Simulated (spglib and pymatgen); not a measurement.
Space group Pnn2 (No. 34); a = 5.950 Å, b = 11.164 Å, c = 12.305 Å, α = 90.00°, β = 90.00°, γ = 90.00°

```tsv
atom	site	symmetry	x	y	z
Ag	4c	1	0.0132	0.2458	0.1730
Ag	4c	1	0.0204	0.2378	0.8183
Ag	2a	..2	0.0000	0.0000	0.9896
Ag	2a	..2	0.0000	0.0000	0.6542
Ag	2a	..2	0.0000	0.0000	0.3163
Ag	2b	..2	0.0000	0.5000	0.0052
W	4c	1	0.0359	0.2494	0.4947
W	2b	..2	0.0000	0.5000	0.3523
W	2b	..2	0.5000	0.0000	0.1415
O	4c	1	0.6985	0.1334	0.1073
O	4c	1	0.2005	0.3657	0.3844
O	4c	1	0.3142	0.0794	0.2342
O	4c	1	0.1921	0.5751	0.2596
O	4c	1	0.2889	0.1539	0.4984
O	4c	1	0.1497	0.5872	0.4958
O	4c	1	0.3646	0.3114	0.1077
O	4c	1	0.1276	0.8109	0.3797
```

Which reflections appear in the electron diffraction pattern down [101]?

one of each Friedel pair, out to 0.62 1/Å (kinematic intensities, thin crystal, no double diffraction; above 0.5 % of the strongest):

```
hkl      g (1/Å)  d (Å)  I (%)
-------  -------  -----  -----
1 0 -1     0.187  5.357    9.5
1 1 -1     0.207  4.830    0.5
1 -1 -1    0.207  4.830    0.5
040        0.358  2.791    100
1 4 -1     0.404  2.475    0.8
1 -4 -1    0.404  2.475    0.8
2 2 -2     0.414  2.415    0.6
2 -2 -2    0.414  2.415    0.6
3 1 -3     0.567  1.763    3.6
3 -1 -3    0.567  1.763    3.6
3 2 -3     0.588  1.701     63
3 -2 -3    0.588  1.701     63
3 3 -3     0.621  1.610    3.5
3 -3 -3    0.621  1.610    3.5
```

Structure: Materials Project mp-637188, relaxed with DFT. By spglib and pymatgen, symprec 0.01 Å.
